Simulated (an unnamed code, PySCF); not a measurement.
Caution: the highest occupied level lies above zero, so the state may not be bound. This singlet lies 1.86 eV below the relaxed triplet at the level frozen-core CCSD(T)/aug-cc-pVTZ // PBE0-D3(BJ)/def2-TZVPD (unnamed code).

Cartesian coordinates (Å):
SMILES: [OH][Al-][F]
```xyz
4

O     -1.0434     0.3330    -0.0348
Al     0.6418     0.9043    -0.0354
F      1.4940    -0.6097     0.0567
H     -1.0924    -0.6275     0.0136
```
Charge -1, spin multiplicity 1.

What total energy and HOMO does PBE-D3(BJ)/def2-TZVPD // PBE0-D3(BJ)/def2-TZVPD (PySCF 2.14.0) give?


* **total energy**: -418.0331 Ha
* **HOMO**: 0.64 eV
